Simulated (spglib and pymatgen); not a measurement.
The cell below is in an arbitrary setting: basis, origin, orientation and order of atoms are not standard.

```cif
data_Mn3Si
_chemical_formula_sum 'Mn3 Si1'
_space_group_name_H-M_alt 'P 1'
_space_group_IT_number 1
_cell_length_a 6.91227
_cell_length_b 3.99080
_cell_length_c 9.77541
_cell_angle_alpha 35.264
_cell_angle_beta 160.529
_cell_angle_gamma 150.000
loop_
_space_group_symop_operation_xyz
  'x, y, z'
loop_
_atom_site_label
_atom_site_type_symbol
_atom_site_fract_x
_atom_site_fract_y
_atom_site_fract_z
_atom_site_occupancy
Mn1 Mn 0.89283 0.44985 0.39562 1
Mn2 Mn 0.89283 0.44985 0.64562 1
Mn3 Mn 0.89283 0.44985 0.89562 1
Si1 Si 0.89283 0.44985 0.14562 1
```

Determine the space group and list the independent atoms.

Cubic, point group m-3m, Pearson symbol cF16; the primitive cell holds 4 atoms. Sites, in one of the equivalent choices of origin:

Space group Fm-3m (No. 225); a = 5.644 Å, b = 5.644 Å, c = 5.644 Å, α = 90.00°, β = 90.00°, γ = 90.00°

```csv
atom,site,symmetry,x,y,z
Mn,8c,-43m,0.2500,0.2500,0.2500
Mn,4b,m-3m,0.5000,0.5000,0.5000
Si,4a,m-3m,0.0000,0.0000,0.0000
```

The structure is the DFT-relaxed one (GGA, GGA+U or r2SCAN) of Materials Project entry mp-20211. Worked out with spglib and pymatgen to 0.01 Å.
